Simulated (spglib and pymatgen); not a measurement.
# Eu5Bi3: one structure

Space group P6₃/mcm (No. 193); a = 9.5783 Å, b = 9.5783 Å, c = 7.1959 Å, α = 90.00°, β = 90.00°, γ = 120.00°

| atom | site | symmetry | x | y | z |
|---|---|---|---|---|---|
| Eu | 4d | 3.2 | 0.3333 | 0.6667 | 0.0000 |
| Eu | 6g | m2m | 0.2521 | 0.2521 | 0.7500 |
| Bi | 6g | m2m | 0.3887 | 0.3887 | 0.2500 |

Q: List the spots of the zero-order Laue zone for the beam along [111].

A: one of each Friedel pair, out to 0.50 1/Å (kinematic intensities, thin crystal, no double diffraction; above 0.5 % of the strongest):

```
hkl      g (1/Å)  d (Å)  I (%)
-------  -------  -----  -----
1 -1 0     0.121  8.295    3.1
2 -2 0     0.241  4.148    2.0
2 -1 -1    0.251  3.987    1.0
1 -2 1     0.251  3.987    1.0
1 1 -2     0.348  2.877     77
3 -2 -1    0.348  2.874     41
2 -3 1     0.348  2.874     41
3 -3 0     0.362  2.765    100
2 0 -2     0.368  2.718    7.9
0 2 -2     0.368  2.718    7.9
4 -3 -1    0.456  2.191     11
3 -4 1     0.456  2.191     11
4 -4 0     0.482  2.074    2.1
4 -2 -2    0.502  1.993     28
2 -4 2     0.502  1.993     28
```

Coordinates from mp-1188517 of the Materials Project (computed, not measured). Worked out with spglib and pymatgen to 0.01 Å.
